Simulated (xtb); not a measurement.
Mo(NH)(F)2(Cl)2 (Cl2F2HMoN), SMILES [F][Mo]([F])(=[NH])([Cl])[Cl], multiplicity 1. All values are semi-empirical tight-binding results from xtb (GFN2-xTB unless named), good for trends rather than for accurate numbers. Geometry: GFN2-xTB. The spin state was assumed, not searched.

For metal compounds this method's bond lengths and energies can be far off.

```yaml
point_group_as_xtb_finds_it: C2v
orbital_gap: 2.73 eV
zero_point_energy: 12.4 kcal/mol
G − E(el) at 298.15 K (modified RRHO): -8.7 kcal/mol
```
